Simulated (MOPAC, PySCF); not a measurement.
C₂H₂Cl₂, SMILES `Cl/C=C/Cl`, neutral singlet in the gas phase. 

Cartesian coordinates (Å):
```xyz
6

Cl    -2.0996     0.4306    -0.0189
C     -0.5643    -0.3478     0.0183
C      0.5643     0.3478    -0.0182
Cl     2.0996    -0.4306     0.0189
H     -0.6036    -1.4274     0.0726
H      0.6036     1.4274    -0.0726
```
Charge 0, multiplicity 1.

All levels are single points at this geometry (r2SCAN-D4/def2-TZVP); Pople sets use spherical d functions. Orbital energies aren't observables, and empty levels follow the basis.

PBE-D3(BJ)/def2-TZVP in PySCF gives dipole (D) = 0.00.

Q: Estimate the dipole (D) from each of these levels: r2SCAN-D4/def2-TZVP in PySCF; B3LYP/6-311+G** in PySCF; B3LYP/6-31G* in PySCF; SVWN5/6-31G* in PySCF; HF/3-21G in PySCF; HF/STO-3G in PySCF; PM3 in MOPAC; PM7 in MOPAC.

A: 
```csv
level,dipole (D)
r2SCAN-D4/def2-TZVP in PySCF,0.00
B3LYP/6-311+G** in PySCF,0.00
B3LYP/6-31G* in PySCF,0.00
SVWN5/6-31G* in PySCF,0.00
HF/3-21G in PySCF,0.00
HF/STO-3G in PySCF,0.00
PM3 in MOPAC,0.00
PM7 in MOPAC,0.00
```
